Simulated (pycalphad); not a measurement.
An equivalent pycalphad script:

```python
from pycalphad import Database, equilibrium, calculate, variables as v
import numpy as np
db = Database('COST507.tdb')
comps = ['AL', 'W', 'VA']
phases = ['AL12W', 'AL2W', 'AL4W', 'AL5W', 'AL77W23', 'AL7W3', 'BCC_A2', 'FCC_A1', 'LIQUID']
eq = equilibrium(db, comps, phases, {v.X('W'): 0.63, v.T: np.arange(3050, 499, -100), v.P: 101325, v.N: 1}, output=['HM', 'SM'])
```

CALPHAD calculation (pycalphad, COST 507 light-alloy database (1999)), 1 atm. No gas phase is included, though pure Al would boil below 3050 K. The database dates from 1999; later assessments differ in places, in temperatures and in the compounds included. Amounts are mole fractions of atoms. Diffusion is slow at the low end, where real alloys seldom reach equilibrium.

Results at three of the temperatures:

```
T = 2550.00 K, P = 101325 Pa, N = 1 mol of atoms
G = -176434 J/mol, H = 71974 J/mol, S = 97.41 J/(mol K)  (SER reference)
chemical potentials (J/mol): Al -188021, W -169629
phase             fraction      x(Al)       x(W)
LIQUID              0.5064     0.6731     0.3269
BCC_A2              0.4936     0.0591     0.9409
```

```
T = 1950.00 K, P = 101325 Pa, N = 1 mol of atoms
G = -120737 J/mol, H = 50843 J/mol, S = 87.99 J/(mol K)  (SER reference)
chemical potentials (J/mol): Al -126848, W -117148
phase             fraction      x(Al)       x(W)
BCC_A2              0.5839     0.0958     0.9042
LIQUID              0.4161     0.7548     0.2452
```

```
T = 1550.00 K, P = 101325 Pa, N = 1 mol of atoms
G = -87330 J/mol, H = 30786 J/mol, S = 76.20 J/(mol K)  (SER reference)
chemical potentials (J/mol): Al -90587, W -85417
phase             fraction      x(Al)       x(W)
BCC_A2              0.6676     0.1559     0.8441
AL4W                0.3324     0.8000     0.2000
```

Changes of the phase set, refined by bisection:

```tsv
T (K)	phases above	phases below
1925.6	bcc + liquid	AL2W + bcc
1602.6	AL2W + bcc	AL7W3 + bcc
1580.0	AL7W3 + bcc	AL77W23 + bcc
1571.0	AL77W23 + bcc	AL4W + bcc
```

Database names, with the compositions (at.%) that they take in these runs: AL2W: Al 67 W 33; AL4W: Al 80 W 20. BCC_A2 is bcc.
